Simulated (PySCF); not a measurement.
Gas-phase reaction: 2 SH + C4H10 (n-butane) ⇌ 2 (CH3)2S

Method: PySCF energies (xtb for GFN2) plus ideal-gas RRHO corrections (1 bar). S°(298 K) at PBE0/def2-TZVP differs from the NASA 1993 table for C4H10 (n-butane) (-9 J/mol/K); whether the harmonic model or the table's entry is off was not settled. † marks an energy on the PBE0/def2-TZVP geometry and frequencies; other levels use their own. MP2 freezes the core. 6-31G* has spherical d functions here. Open shells (unrestricted): SH (multiplicity 2, electronic degeneracy 4); the rest are closed-shell singlets. GFN2 has no spin-polarisation term. Spin-orbit splitting is ignored; it lowers the true energy and changes the entropy of SH. B3LYP is the form with VWN-RPA correlation. MP2 isn't extrapolated to the basis-set limit; its ΔH°(298 K) is -176.4 kJ in def2-SVP and -241.7 kJ in def2-TZVPP. The harmonic model lacks anharmonicity and excited electronic states, which grow with temperature; levels with a mode under 35 cm⁻¹ are left out. Internal rotation in C4H10 (n-butane), (CH3)2S is treated as a harmonic vibration of one conformer, which makes the entropy rough.

| level | ΔE electronic, kJ | ΔH°(298 K), kJ | ΔS°(298 K), J/K | ΔG°(1400 K), kJ |
|---|---|---|---|---|
| B3LYP/6-31G* | -236 | -220 | -128 | -41 |
| GFN2-xTB | -190 | -178 | -124 | -9 |
| HF/6-31G* | -113 | -95 | -131 | 89 |
| M06-2X/def2-TZVP† | -258 | -244 | -130 | -63 |
| MP2/def2-SVP† | -191 | -176 | -130 | 4 |
| MP2/def2-TZVPP† | -256 | -242 | -130 | -61 |
| PBE0/def2-TZVP | -253 | -239 | -130 | -58 |
| r2SCAN/def2-TZVP† | -250 | -236 | -130 | -55 |
| ωB97M-V/def2-TZVP† | -259 | -244 | -130 | -63 |
ΔH° is lowest at ωB97M-V/def2-TZVP† and highest at HF/6-31G*. No reference value is set beside these.
